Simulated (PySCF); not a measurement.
Gas-phase reaction: 2 HfCl₄.H₂O + 3 Cl₂ → 2 HfCl₄ + 2 ClO + 4 HCl

Method: PySCF energies plus ideal-gas RRHO corrections (1 bar). † marks an energy on the PBE0/def2-TZVP geometry and frequencies; other levels use their own. Open shells (unrestricted): ClO (multiplicity 2); the rest are closed-shell singlets. Spin-orbit splitting is ignored; it lowers the true energy and changes the entropy of ClO. B3LYP is the form with VWN-RPA correlation. Hf: scalar-relativistic def2 core potential, no spin-orbit coupling. Adducts (HfCl₄.H₂O) have no counterpoise correction, and HF, PBE, BLYP, B3LYP and PBE0 lack dispersion. HfCl₄.H₂O: computed as isolated molecules; such fragments, hydroxides, amides, oligomers or adducts are transient or little studied in the gas.

| level | ΔH°(298 K), kJ |
|---|---|
| B3LYP/def2-TZVP† | 366 |
| BLYP/def2-TZVP† | [?] |
| M06-2X/def2-TZVP† | [?] |
| PBE/def2-SVP | 436 |
| PBE/def2-TZVP† | 379 |
| PBE0/def2-QZVP† | [?] |
| PBE0/def2-SVP† | 445 |
| LDA/def2-TZVP† | [?] |
| ωB97M-V/def2-TZVP† | 444 |

Question: Fill in the missing entries.

Answer: 
- BLYP/def2-TZVP†, ΔH°(298 K), kJ: 331
- M06-2X/def2-TZVP†, ΔH°(298 K), kJ: 480
- PBE0/def2-QZVP†, ΔH°(298 K), kJ: 402
- LDA/def2-TZVP†, ΔH°(298 K), kJ: 517
